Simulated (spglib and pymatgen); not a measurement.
# CeMnB₄: one structure

CeMnB4: orthorhombic, a = 6.0056 Å, b = 11.6387 Å, c = 3.5101 Å, α = 90.00°, β = 90.00°, γ = 90.00°.

Task: Compute d for (302) and (-1 3 -1) and their interplanar angle.

Result: d(302) = 1.320 Å, d(-1 3 -1) = 2.388 Å, angle between normals 140.7°; both lie in the zone [-6 1 9].

Task: Compute d for (130) and (-2 2 1) and their interplanar angle.

Result: d(130) = 3.259 Å, d(-2 2 1) = 2.124 Å, angle between normals 94.4°; both lie in the zone [3 -1 8].

Task: Compute d for (3 -1 2) and (-1 2 1) and their interplanar angle.

Result: d(3 -1 2) = 1.311 Å, d(-1 2 1) = 2.688 Å, angle between normals 76.9°; both lie in the zone [-1 -1 1].

Structure: Materials Project mp-1213778, relaxed with DFT. By spglib and pymatgen, symprec 0.01 Å.
